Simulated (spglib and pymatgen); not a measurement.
# Ca₂InPd₂: a form to analyse

```cif
data_Ca8In4Pd8
_chemical_formula_sum 'Ca8 In4 Pd8'
_space_group_name_H-M_alt 'C2/c'
_space_group_IT_number 15
_space_group_name_Hall '-C 2yc'
_cell_length_a 10.16361
_cell_length_b 5.74795
_cell_length_c 8.16683
_cell_angle_alpha 90.000
_cell_angle_beta 104.732
_cell_angle_gamma 90.000
loop_
_space_group_symop_operation_xyz
  'x, y, z'
  '-x, -y, -z'
  '-x, y, -z+1/2'
  'x, -y, z+1/2'
  'x+1/2, y+1/2, z'
  '-x+1/2, -y+1/2, -z'
  '-x+1/2, y+1/2, -z+1/2'
  'x+1/2, -y+1/2, z+1/2'
loop_
_atom_site_label
_atom_site_type_symbol
_atom_site_symmetry_multiplicity
_atom_site_Wyckoff_symbol
_atom_site_fract_x
_atom_site_fract_y
_atom_site_fract_z
_atom_site_occupancy
Ca1 Ca 8 f 0.35110 0.14651 0.35080 1
In1 In 4 e 0.00000 0.15216 0.25000 1
Pd1 Pd 8 f 0.13388 0.13801 0.00281 1
```

### Question
Compute the powder pattern for Mo Kα radiation (λ = 0.71073 Å).

### Answer
Simulated powder pattern, Mo Kα, λ = 0.71073 Å (kinematic, ideal powder, no thermal factors, no anomalous dispersion; the 30 strongest lines at most, above 1 %, up to 2θ = 45°):

| 2θ (°) | d (Å) | I/Imax (%) | hkl |
|---|---|---|---|
| 8.21 | 4.962 | 94 | (110) |
| 8.29 | 4.915 | 12 | (200) |
| 10.25 | 3.978 | 81 | (111) |
| 14.82 | 2.755 | 32 | (202) |
| 15.12 | 2.701 | 41 | (021) |
| 15.73 | 2.597 | 51 | (-3 1 2) |
| 16.30 | 2.507 | 54 | (311) |
| 16.61 | 2.460 | 77 | (-1 1 3) |
| 16.62 | 2.459 | 29 | (-2 2 1) |
| 16.63 | 2.457 | 14 | (400) |
| 17.21 | 2.375 | 57 | (-4 0 2) |
| 17.90 | 2.285 | 100 | (221) |
| 18.69 | 2.189 | 29 | (-3 1 3) |
| 19.49 | 2.100 | 22 | (312) |
| 20.74 | 1.975 | 19 | (004) |
| 21.18 | 1.934 | 35 | (-2 2 3) |
| 21.32 | 1.921 | 23 | (-1 1 4) |
| 21.37 | 1.916 | 20 | (-5 1 1) |
| 21.76 | 1.883 | 16 | (402) |
| 21.78 | 1.881 | 17 | (130) |
| 25.66 | 1.601 | 27 | (-3 3 2) |
| 28.17 | 1.460 | 15 | (332) |
| 28.21 | 1.458 | 32 | (-6 2 1) |
| 28.33 | 1.452 | 15 | (115) |
| 28.64 | 1.437 | 13 | (040) |
| 29.49 | 1.396 | 18 | (-1 3 4) |
| 30.03 | 1.372 | 16 | (513) |
| 32.73 | 1.261 | 16 | (225)+(043) |
| 33.60 | 1.229 | 12 | (-4 4 2) |
| 38.40 | 1.081 | 12 | (-2 2 7) |

Coordinates from mp-20792 of the Materials Project (computed, not measured). (spglib and pymatgen; tolerance 0.01 Å.)
